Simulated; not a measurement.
Molecule: sum formula NaBH3, net charge -1, singlet state. It need not be the lowest isomer of its formula. SMILES: [BH3-][Na]
Structure (B3LYP-D3(BJ)/def2-TZVP minimum search):
```xyz
5

B      0.0197     0.0297    -1.7120
Na    -0.0146    -0.0220     1.2681
H      1.2169     0.0305    -1.7825
H     -0.5770     1.0675    -1.7852
H     -0.5778    -1.0043    -1.8212
```
Charge -1, spin multiplicity 1.

Parts of the frozen-core correlation energy in STO-3G (hartree). Frozen orbitals: 6; correlated occupied orbitals by spin: 4 and 4; virtual: 7 and 7. Spin-orbit coupling is left out. No relativistic terms. The restricted reference is unstable. The program attaches cautions to this run: other roots.

```
term                            value
-------------------------  ----------
reference (HF)             -185.47937
MP2 opposite-spin                   …
MP2 same-spin                       …
CCSD correlation                    …
(T)                          -0.00096
FCI minus CCSD(T)             0.00023
T1 diagnostic                   0.038
largest doubles amplitude       0.502
```

Question: Complete the blanks.

Answer: 
- MP2 opposite-spin, value: -0.08303
- MP2 same-spin, value: -0.00435
- CCSD correlation, value: -0.13536
